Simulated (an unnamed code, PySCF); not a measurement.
Gas-phase reaction in SMILES: Fc1[c-]scc1 → Fc1c[c-]cs1
Structures are relaxed separately at B3LYP-D3(BJ)/def2-TZVP in the unnamed code. Unstable Hartree-Fock reference: Fc1c[c-]cs1.

Property: isomerisation energy (0 K, with B3LYP-D3(BJ) harmonic zero-point energies from PySCF), in kcal/mol. Cores are frozen in the correlated levels unless marked. No spin-orbit coupling. Non-relativistic. Anions need diffuse functions: aug- sets have them; def2-D sets add few; the other sets have none. Basis-set limits of correlation are two-point, X^-3; Hartree-Fock from the larger set.

```tsv
level	program	isomerisation energy (kcal/mol)
HF/cc-pV(D+d)Z	unnamed code	18.6
HF/cc-pV(T+d)Z	unnamed code	18.1
HF/cc-pVTZ	unnamed code	17.6
HF/cc-pwCVTZ	unnamed code	18.1
SVWN5/def2-TZVPD	unnamed code	17.0
r2SCAN/def2-TZVPD	unnamed code	16.5
B3LYP/def2-TZVPD	unnamed code	16.7
```

**Question.** Predict the CCSD(T)/CBS(aug-cc-pV(T+d)Z,aug-cc-pV(Q+d)Z) result (unnamed code).

**Answer.** 17.3 kcal/mol
